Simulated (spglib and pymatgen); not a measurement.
Total pair distribution g(r) of the ideal crystal, all pairs weighted alike, broadened by a Gaussian of σ = 0.08 Å:

| r (Å) | g(r) |
|---|---|
| 2.0 | 0.00 |
| 2.1 | 0.06 |
| 2.2 | 0.63 |
| 2.3 | 1.48 |
| 2.4 | 0.74 |
| 2.5 | 0.50 |
| 2.6 | 2.83 |
| 2.7 | 4.21 |
| 2.8 | 1.79 |
| 2.9 | 1.12 |
| 3.0 | 0.82 |
| 3.1 | 1.05 |
| 3.2 | 2.54 |
| 3.3 | 2.47 |
| 3.4 | 0.91 |
| 3.5 | 0.12 |
| 3.6 | 0.00 |
| 3.7 | 0.00 |
| 3.8 | 0.01 |
| 3.9 | 0.18 |
| 4.0 | 0.81 |
| 4.1 | 0.77 |
| 4.2 | 0.19 |
| 4.3 | 0.41 |
| 4.4 | 1.04 |
| 4.5 | 0.93 |
| 4.6 | 1.18 |
| 4.7 | 1.33 |
| 4.8 | 1.32 |
| 4.9 | 1.55 |
| 5.0 | 2.26 |
| 5.1 | 2.25 |
| 5.2 | 1.71 |
| 5.3 | 1.28 |
| 5.4 | 0.56 |
| 5.5 | 0.58 |
| 5.6 | 0.84 |
| 5.7 | 0.67 |
| 5.8 | 0.54 |
| 5.9 | 0.91 |
| 6.0 | 0.79 |

### Question
Which structure gives this pair distribution?
A. Nb5Si3B, P6₃/mcm (No. 193), a = b = 7.6533 Å, c = 5.2967 Å, α = β = 90.00°, γ = 120.00°
B. Nb2Cr4Si5, Ibam (No. 72), a = 7.5027 Å, b = 15.7674 Å, c = 4.8586 Å, α = β = γ = 90.00°
C. NbReSi, Ima2 (No. 46), a = 6.9883 Å, b = 11.5836 Å, c = 6.7102 Å, α = β = γ = 90.00°
D. Nb3SiNi2, Fd-3m, origin choice 1 (No. 227), a = b = c = 11.2154 Å, α = β = γ = 90.00°

### Answer
A, Nb5Si3B, P6₃/mcm (No. 193), a = b = 7.6533 Å, c = 5.2967 Å, α = β = 90.00°, γ = 120.00°

Other candidates: Nb2Cr4Si5, DFT-relaxed, Materials Project mp-29645; Nb3SiNi2, DFT-relaxed, Materials Project mp-540747; NbReSi, DFT-relaxed, Materials Project mp-1189470.

Coordinates from mp-1106165 of the Materials Project (computed, not measured). Analysis: spglib and pymatgen, 0.01 Å.
